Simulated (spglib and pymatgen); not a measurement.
SrInPd structure problem

Space group Pnma (No. 62); a = 7.625 Å, b = 4.597 Å, c = 8.553 Å, α = 90.00°, β = 90.00°, γ = 90.00°

| atom | site | symmetry | x | y | z |
|---|---|---|---|---|---|
| Sr | 4c | .m. | 0.0314 | 0.2500 | 0.3206 |
| In | 4c | .m. | 0.1442 | 0.2500 | 0.9363 |
| Pd | 4c | .m. | 0.2209 | 0.7500 | 0.1223 |

List the strongest reflections for Ag Kα radiation (λ = 0.560885 Å).

Simulated powder pattern, Ag Kα, λ = 0.560885 Å (kinematic, ideal powder, no thermal factors, no anomalous dispersion; the 30 strongest lines at most, above 1 %, up to 2θ = 30°):

| 2θ (°) | d (Å) | I/Imax (%) | hkl |
|---|---|---|---|
| 5.65 | 5.692 | 21 | (101) |
| 7.94 | 4.049 | 9.5 | (011) |
| 10.97 | 2.935 | 28 | (210) |
| 11.11 | 2.896 | 88 | (112) |
| 11.31 | 2.846 | 12 | (202) |
| 11.60 | 2.776 | 100 | (211) |
| 12.06 | 2.670 | 17 | (103) |
| 13.22 | 2.436 | 43 | (301) |
| 13.29 | 2.423 | 64 | (013) |
| 13.31 | 2.420 | 9.1 | (212) |
| 13.95 | 2.309 | 38 | (113) |
| 14.02 | 2.298 | 62 | (020) |
| 14.75 | 2.185 | 30 | (302) |
| 14.97 | 2.153 | 17 | (311) |
| 15.77 | 2.045 | 12 | (213) |
| 16.34 | 1.973 | 9.5 | (312) |
| 18.53 | 1.742 | 11 | (123) |
| 19.31 | 1.672 | 29 | (321) |
| 20.40 | 1.584 | 23 | (322) |
| 20.70 | 1.561 | 9.0 | (205) |
| 20.96 | 1.542 | 26 | (314) |
| 22.66 | 1.427 | 21 | (511) |
| 22.83 | 1.417 | 12 | (132) |
| 23.07 | 1.402 | 14 | (231) |
| 23.09 | 1.401 | 9.0 | (106) |
| 23.99 | 1.350 | 11 | (033) |
| 25.09 | 1.291 | 9.9 | (225) |
| 27.11 | 1.196 | 11 | (126) |
| 29.04 | 1.118 | 9.4 | (334) |
| 29.75 | 1.092 | 9.7 | (524)+(604) |

Structure: Materials Project mp-1095684, relaxed with DFT. Analysis: spglib and pymatgen, 0.01 Å.
